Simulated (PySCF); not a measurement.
Gas-phase reaction: AlHCl2 + H2O2 = AlH3 + Cl2 + O2

Method: PySCF energies plus ideal-gas RRHO corrections (1 bar). † marks an energy on the PBE0/def2-TZVP geometry and frequencies; other levels use their own. 6-31G* has spherical d functions here. Open shells (unrestricted): O2 (multiplicity 3); the rest are closed-shell singlets. B3LYP is the form with VWN-RPA correlation. AlHCl2, AlH3: computed as isolated molecules; such fragments, hydroxides, amides, oligomers or adducts are transient or little studied in the gas.

B3LYP/6-31G* gives ΔH°(298 K) = 551 kJ.

### Question
What do r2SCAN/def2-TZVP†, PBE/def2-TZVP†, B3LYP/def2-TZVP† give?

### Answer
r2SCAN/def2-TZVP†: 587 kJ; PBE/def2-TZVP†: 564 kJ; B3LYP/def2-TZVP†: 568 kJ. For scale, ΔH°(298 K) is 551 kJ at this level, 603 kJ at ωB97M-V/def2-TZVP†, and runs from 525 to 780 kJ over the 20 levels computed († marks an energy on the PBE0/def2-TZVP geometry).
